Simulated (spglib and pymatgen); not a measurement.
ErCoB4: orthorhombic, a = 5.8540 Å, b = 11.3403 Å, c = 3.3380 Å, α = 90.00°, β = 90.00°, γ = 90.00°.

### Question
Give the spacings of the planes (331) and (0 -1 3) and the angle between them.

### Answer
d(331) = 1.539 Å, d(0 -1 3) = 1.107 Å, angle between normals 65.2°; both lie in the zone [10 -9 -3].

### Question
Give the spacings of the planes (-1 2 2) and (212) and the angle between them.

### Answer
d(-1 2 2) = 1.544 Å, d(212) = 1.438 Å, angle between normals 45.4°; both lie in the zone [2 6 -5].

### Question
Give the spacings of the planes (-2 3 2) and (-1 2 0) and the angle between them.

### Answer
d(-2 3 2) = 1.354 Å, d(-1 2 0) = 4.073 Å, angle between normals 54.6°; both lie in the zone [-4 -2 -1].

Structure: Materials Project mp-1213100, relaxed with DFT. Worked out with spglib and pymatgen to 0.01 Å.
